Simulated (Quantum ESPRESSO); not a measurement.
A self-consistent single point of a (100) slab of KF (cut from a parent of space group no. 225; 4 atoms in the cell) with Quantum ESPRESSO

Method of the run: PBE, GBRV 1.5 ultrasoft (PBE) pseudopotentials (plane waves; Quantum ESPRESSO).

This input was run:

```fortran
&control
 calculation = 'scf',
 prefix = 'pwscf',
 outdir = './work',
 pseudo_dir = './',
 verbosity = 'high',
 tprnfor = .true.,
 tstress = .true.,
/
&system
 ibrav = 0,
 nat = 4,
 ntyp = 2,
 ecutwfc = 40,
 ecutrho = 200,
 occupations = 'smearing',
 smearing = 'fermi-dirac',
 degauss = 0.0036749,
/
&electrons
 conv_thr = 1.0d-9,
 mixing_beta = 0.3,
 mixing_mode = 'local-TF',
/
ATOMIC_SPECIES
F     18.9984  f_pbe_v1.4.uspp.F.UPF
K     39.0983  k_pbe_v1.4.uspp.F.UPF
ATOMIC_POSITIONS crystal
F     0.00000000    0.00000000    0.41945300
F     0.00000000    0.50000000    0.58054700
K     0.00000000    0.00000000    0.58054700
K     0.00000000    0.50000000    0.41945300
K_POINTS automatic
4 4 1  0 0 0
CELL_PARAMETERS bohr
   7.18461778     0.00000000     0.00000000
  -7.18461778     7.18461778     0.00000000
   0.00000000     0.00000000    31.53649223
```

Output, abridged:

```
     Message from routine setup:
     using ibrav=0 with symmetry is DISCOURAGED, use correct ibrav instead
     G-vector sticks info
     --------------------
     sticks:   dense  smooth     PW     G-vecs:    dense   smooth      PW
     Sum         829     665    193                77705    55735    9141

     bravais-lattice index     =            0
     lattice parameter (alat)  =       7.1846  a.u.
     unit-cell volume          =    1627.8738 (a.u.)^3
     number of atoms/cell      =            4
     number of atomic types    =            2
     number of electrons       =        32.00
     number of Kohn-Sham states=           20
     kinetic-energy cutoff     =      40.0000  Ry
     charge density cutoff     =     200.0000  Ry
     scf convergence threshold =      1.0E-09
     mixing beta               =       0.3000
     number of iterations used =            8  local-TF  mixing
     Exchange-correlation=  SLA  PW   PBX  PBC
                           (   1   4   3   4   0   0   0)

     crystal axes: (cart. coord. in units of alat)
               a(1) = (   1.000000   0.000000   0.000000 )
               a(2) = (  -1.000000   1.000000   0.000000 )
               a(3) = (   0.000000   0.000000   4.389446 )

     reciprocal axes: (cart. coord. in units 2 pi/alat)
               b(1) = (  1.000000  1.000000 -0.000000 )
               b(2) = (  0.000000  1.000000  0.000000 )
               b(3) = (  0.000000 -0.000000  0.227819 )

     ./f_pbe_v1.4.uspp.F.UPF
     Pseudo is Ultrasoft, Zval =  7.0
     Using radial grid of  799 points,  4 beta functions with:
     Q(r) pseudized with  8 coefficients,  rinner =    0.950   0.950   0.950

     ./k_pbe_v1.4.uspp.F.UPF
     Pseudo is Ultrasoft + core correction, Zval =  9.0
     Using radial grid of  841 points,  6 beta functions with:
     Q(r) pseudized with  6 coefficients,  rinner =    1.500   1.500   1.500
                                                       1.500   1.500

     atomic species   valence    mass     pseudopotential
     F                 7.00    18.99840     F ( 1.00)
     K                 9.00    39.09830     K ( 1.00)

     16 Sym. Ops., with inversion, found ( 8 have fractional translation)

   Cartesian axes

     site n.     atom                  positions (alat units)
         1        F      tau(   1) = (   0.0000000   0.0000000   1.8411663  )
         2        F      tau(   2) = (  -0.5000000   0.5000000   2.5482797  )
         3        K      tau(   3) = (   0.0000000   0.0000000   2.5482797  )
         4        K      tau(   4) = (  -0.5000000   0.5000000   1.8411663  )

   Crystallographic axes

     site n.     atom                  positions (cryst. coord.)
         1        F      tau(   1) = (  0.0000000  0.0000000  0.4194530  )
         2        F      tau(   2) = (  0.0000000  0.5000000  0.5805470  )
         3        K      tau(   3) = (  0.0000000  0.0000000  0.5805470  )
         4        K      tau(   4) = (  0.0000000  0.5000000  0.4194530  )

     number of k points=     6  Fermi-Dirac smearing, width (Ry)=  0.0037
                       cart. coord. in units 2pi/alat
        k(    1) = (   0.0000000   0.0000000   0.0000000), wk =   0.1250000
        k(    2) = (   0.0000000   0.2500000   0.0000000), wk =   0.5000000
        k(    3) = (   0.0000000  -0.5000000   0.0000000), wk =   0.2500000
        k(    4) = (   0.2500000   0.2500000   0.0000000), wk =   0.5000000
        k(    5) = (   0.2500000   0.5000000   0.0000000), wk =   0.5000000
        k(    6) = (  -0.5000000  -0.5000000   0.0000000), wk =   0.1250000

     Dense  grid:    77705 G-vectors     FFT dimensions: (  36,  48, 144)

     Smooth grid:    55735 G-vectors     FFT dimensions: (  30,  48, 128)

     Initial potential from superposition of free atoms

     starting charge      30.9932, renormalised to      32.0000

     negative rho (up, down):  1.867E-04 0.000E+00

     Self-consistent Calculation

     iteration #  1     ecut=    40.00 Ry     beta= 0.30
     Davidson diagonalization with overlap

---- Real-time Memory Report at c_bands before calling an iterative solver
           297 MiB given to the printing process from OS
            69 MiB allocation reported by mallinfo(arena+hblkhd)
------------------
     ethr =  1.00E-02,  avg # of iterations =  4.7

     negative rho (up, down):  1.669E-08 0.000E+00

     total energy              =    -211.66437746 Ry
     estimated scf accuracy    <       0.38803879 Ry

     iteration #  2     ecut=    40.00 Ry     beta= 0.30
     Davidson diagonalization with overlap

---- Real-time Memory Report at c_bands before calling an iterative solver
           335 MiB given to the printing process from OS
           105 MiB allocation reported by mallinfo(arena+hblkhd)
------------------
     ethr =  1.21E-03,  avg # of iterations =  4.2

     total energy              =    -211.69596050 Ry
     estimated scf accuracy    <       0.17448524 Ry

     iteration #  3     ecut=    40.00 Ry     beta= 0.30
     Davidson diagonalization with overlap

---- Real-time Memory Report at c_bands before calling an iterative solver
           337 MiB given to the printing process from OS
           106 MiB allocation reported by mallinfo(arena+hblkhd)
------------------
     ethr =  5.45E-04,  avg # of iterations =  5.7

     total energy              =    -211.64784881 Ry
     estimated scf accuracy    <       0.08825057 Ry

   [... 15 blocks of this kind left out ...]

     iteration # 19     ecut=    40.00 Ry     beta= 0.30
     Davidson diagonalization with overlap

---- Real-time Memory Report at c_bands before calling an iterative solver
           355 MiB given to the printing process from OS
           118 MiB allocation reported by mallinfo(arena+hblkhd)
------------------
     ethr =  5.85E-10,  avg # of iterations =  2.0

     negative rho (up, down):  1.789E-04 0.000E+00

     total energy              =    -211.67001929 Ry
     estimated scf accuracy    <       0.00000011 Ry

     iteration # 20     ecut=    40.00 Ry     beta= 0.30
     Davidson diagonalization with overlap

---- Real-time Memory Report at c_bands before calling an iterative solver
           355 MiB given to the printing process from OS
           118 MiB allocation reported by mallinfo(arena+hblkhd)
------------------
     ethr =  3.57E-10,  avg # of iterations =  2.0

     negative rho (up, down):  1.839E-04 0.000E+00

     End of self-consistent calculation

          k = 0.0000 0.0000 0.0000 (  6927 PWs)   bands (ev):

   -30.2016 -30.1512 -22.2223 -22.2187 -13.8807 -13.6272 -13.5835 -13.5835
   -13.4875 -13.4875  -3.8926  -3.7999  -3.6482  -3.6482  -3.6126  -3.6126
     1.5049   1.9421   2.6308   4.1603

     occupation numbers
     1.0000   1.0000   1.0000   1.0000   1.0000   1.0000   1.0000   1.0000
     1.0000   1.0000   1.0000   1.0000   1.0000   1.0000   1.0000   1.0000
     0.0000   0.0000   0.0000   0.0000

          k = 0.0000 0.2500 0.0000 (  6942 PWs)   bands (ev):

   -30.1795 -30.1438 -22.2461 -22.2435 -13.8307 -13.6701 -13.5915 -13.5413
   -13.5409 -13.4723  -3.9909  -3.9854  -3.8287  -3.7844  -3.7683  -3.7621
     2.2310   2.5627   3.3534   4.8136

     occupation numbers
     1.0000   1.0000   1.0000   1.0000   1.0000   1.0000   1.0000   1.0000
     1.0000   1.0000   1.0000   1.0000   1.0000   1.0000   1.0000   1.0000
     0.0000   0.0000   0.0000   0.0000

   [... 4 blocks of this kind left out ...]

     the Fermi energy is    -0.4325 ev

!    total energy              =    -211.67001931 Ry
     estimated scf accuracy    <          5.4E-10 Ry
     smearing contrib. (-TS)   =       0.00000000 Ry
     internal energy E=F+TS    =    -211.67001931 Ry

     The total energy is F=E-TS. E is the sum of the following terms:
     one-electron contribution =    -749.78499396 Ry
     hartree contribution      =     383.10228424 Ry
     xc contribution           =     -37.05007374 Ry
     ewald contribution        =     192.06276415 Ry

     convergence has been achieved in  20 iterations

     negative rho (up, down):  1.839E-04 0.000E+00

     Forces acting on atoms (cartesian axes, Ry/au):

     atom    1 type  1   force =     0.00000000    0.00000000    0.00332070
     atom    2 type  1   force =     0.00000000   -0.00000000   -0.00332070
     atom    3 type  2   force =     0.00000000    0.00000000    0.00159028
     atom    4 type  2   force =     0.00000000    0.00000000   -0.00159028

     Total force =     0.005207     Total SCF correction =     0.000021

     negative rho (up, down):  1.839E-04 0.000E+00
          total   stress  (Ry/bohr**3)                   (kbar)     P=       -7.29
  -0.00005811   0.00000000   0.00000000           -8.55        0.00        0.00
   0.00000000  -0.00005811   0.00000000            0.00       -8.55        0.00
   0.00000000   0.00000000  -0.00003240            0.00        0.00       -4.77

   JOB DONE.
```

The run converged in 20 iterations.

The starting cell has typed, rounded lattice constants, without a prior relaxation at this level. The slab is cut from that crystal, and its faces are unrelaxed. Its lattice was rescaled by up to half a per cent. Spin polarisation is off, though cut faces can carry moments; a gap of a slab can lie between surface states.

Cost on one core of a shared machine: roughly 60 s.
